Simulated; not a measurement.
Species: ScI, charge 0, multiplicity 1. SMILES: [Sc][I]
Structure (B3LYP-D3(BJ)/def2-TZVP minimum search):
```
Sc
I 1 2.6101
```
Charge 0, spin multiplicity 1.

Computed values are from the program. Cores are frozen in the correlated levels unless marked. UHF or UKS for open shells. No spin-orbit coupling. The frozen core is the preceding noble-gas configuration, with the filled d and f shells of earlier blocks. In def2 rows, elements after Kr have scalar-relativistic effective core potentials. Basis-set limits of correlation are two-point, X^-3; Hartree-Fock from the larger set.

The vertical ionisation energy (to the doublet) is 6.23 eV at CCSD(T)/CBS(def2-TZVPPD,def2-QZVPPD) and the total energy comes out as -1056.7256 Eh at CCSD(T)/CBS(def2-TZVPPD,def2-QZVPPD). The dipole moment is 2.66 D at CCSD(T)/def2-SVPD and the T1 diagnostic comes out as 0.021 at CCSD/def2-QZVPPD.

The Hartree-Fock reference is unstable (checked in the largest basis), which strains HF and MP2.
